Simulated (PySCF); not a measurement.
Bonds broken one at a time in the series Ga F-SiH3. Isolated molecules, 0 K electronic values unless said otherwise. Strings in code marks are SMILES.

Method: PBE-D3(BJ)/def2-TZVP // B3LYP-D3(BJ)/def2-TZVP in PySCF 2.14.0. 

```csv
species,dipole moment (D)
whole molecule (`[F][Ga]([F])[F]`),0.00
radical fragment (`[Ga]([F])[F]`),2.22
whole molecule (`[F][Ga]([F])[SiH3]`),3.55
radical fragment (`[F][Ga][SiH3]`),2.27
radical fragment (`[SiH3]`),0.03
whole molecule (`[F][Ga]([SiH3])[SiH3]`),2.05
radical fragment (`[SiH3][Ga][SiH3]`),0.42
whole molecule (`[SiH3][Ga]([SiH3])[SiH3]`),0.06
```
